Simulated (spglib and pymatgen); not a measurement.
```cif
data_Sc12Si16Tb8
_chemical_formula_sum 'Tb8 Sc12 Si16'
_space_group_name_H-M_alt 'Pnma'
_space_group_IT_number 62
_space_group_name_Hall '-P 2ac 2n'
_cell_length_a 7.09974
_cell_length_b 14.00446
_cell_length_c 7.41351
_cell_angle_alpha 90.000
_cell_angle_beta 90.000
_cell_angle_gamma 90.000
loop_
_space_group_symop_operation_xyz
  'x, y, z'
  '-x, -y, -z'
  '-x+1/2, -y, z+1/2'
  'x+1/2, y, -z+1/2'
  'x+1/2, -y+1/2, -z+1/2'
  '-x+1/2, y+1/2, z+1/2'
  '-x, y+1/2, -z'
  'x, -y+1/2, z'
loop_
_atom_site_label
_atom_site_type_symbol
_atom_site_symmetry_multiplicity
_atom_site_Wyckoff_symbol
_atom_site_fract_x
_atom_site_fract_y
_atom_site_fract_z
_atom_site_occupancy
Tb1 Tb 8 d 0.01186 0.09751 0.67571 1
Sc1 Sc 4 c 0.16256 0.75000 0.00279 1
Sc2 Sc 8 d 0.17027 0.12548 0.17670 1
Si1 Si 4 c 0.46637 0.25000 0.11664 1
Si2 Si 4 c 0.21430 0.25000 0.87357 1
Si3 Si 8 d 0.34290 0.03884 0.46503 1
```

Do the factor-group analysis of the Γ-point phonons.

Point group mmm, 36 atoms in the primitive cell, 108 modes. Γ = 15Ag + 12B1g + 15B2g + 12B3g + 12Au + 15B1u + 12B2u + 15B3u. Acoustic: B1u + B2u + B3u. IR active: 14B1u + 11B2u + 14B3u. Raman active: 15Ag + 12B1g + 15B2g + 12B3g. Silent: 12Au. (Labels as in phonopy's character tables, standard setting.)

Structure: Materials Project mp-1208563, relaxed with DFT. (spglib and pymatgen; tolerance 0.01 Å.)
